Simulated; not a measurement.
Species: [Ta(F)2(CH3)3] (charge 0, multiplicity 1).

**Question.** Give a relaxed geometry from PBE-D3(BJ)/def2-SVP.

**Answer.** the end point of this relaxation.
Z-matrix (Å, degrees):
```
Ta
F 1 1.8892
F 1 1.9124 2 115.06
C 1 2.1704 2 117.12 3 94.80
H 4 1.1078 1 114.01 2 53.39
H 4 1.1119 5 108.36 1 -121.83
H 4 1.1122 5 109.27 6 -117.23
C 1 2.1704 2 117.14 3 -94.77
H 8 1.1077 1 114.10 2 -53.77
H 8 1.1119 9 108.36 1 121.82
H 8 1.1122 9 109.27 10 117.21
C 1 2.1825 2 99.81 3 -179.97
H 12 1.1082 1 116.70 2 179.70
H 12 1.1134 13 107.85 1 -122.13
H 12 1.1135 13 107.82 14 -115.96
```
